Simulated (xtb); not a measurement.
C2H2BFO2, SMILES O=C1COB1F. All values are semi-empirical tight-binding results from xtb (GFN2-xTB unless named), good for trends rather than for accurate numbers. The structure is a stationary point at GFN2-xTB. The structure was generated by enumeration, and PubChem lists no compound with its InChIKey, so it may never have been made.

Optimised geometry:

Bond lengths (Å): O1–C2 1.196, C2–C3 1.540, C2–B5 1.619, C3–O4 1.444, C3–H7 1.090, C3–H8 1.090, O4–B5 1.357, B5–F6 1.310. Bond angles (°): O1–C2–C3 131.5, O1–C2–B5 146.8, C3–C2–B5 81.7, C2–C3–O4 91.7, C2–C3–H7 115.3, C2–C3–H8 115.3, O4–C3–H7 111.2, O4–C3–H8 111.2, H7–C3–H8 110.7, C3–O4–B5 95.0, C2–B5–O4 91.6, C2–B5–F6 142.3, O4–B5–F6 126.1.

- point group as xtb finds it: Cs
- orbital gap: 2.59 eV
- dipole moment: 2.08 D
- zero-point energy: 28.5 kcal/mol
- G − E(el) at 298.15 K (modified RRHO): 10.3 kcal/mol
- static polarisability (D4 model): 41.2 bohr³
- solvation energy, GFN2-xTB/ALPB(water): -1.3 kcal/mol
- solvation energy, GFN2-xTB/ALPB(acetone): -5.5 kcal/mol

Computed IR lines (harmonic; lines under 4 % of the strongest left out, lines within 3 cm⁻¹ merged):
ν (cm⁻¹): 245 (w), 500 (w), 559 (w), 615 (w), 926 (w), 1017 (m), 1133 (s), 1209 (w), 1389 (vs), 1421 (s), 1855 (vs) (against the strongest line: vs over 80 %, s over 45 %, m over 15 %, w over 4 %, vw less)

Computed atomic charges and the Wiberg bond orders between heavy atoms:
charges (e) O1 -0.27, C2 0.15, C3 0.03, O4 -0.31, B5 0.47, F6 -0.23, H7 0.08, H8 0.08. Bond orders O1–C2 1.96, C2–C3 0.95, C3–O4 0.95, C2–B5 0.89, O4–B5 1.24, B5–F6 1.10.
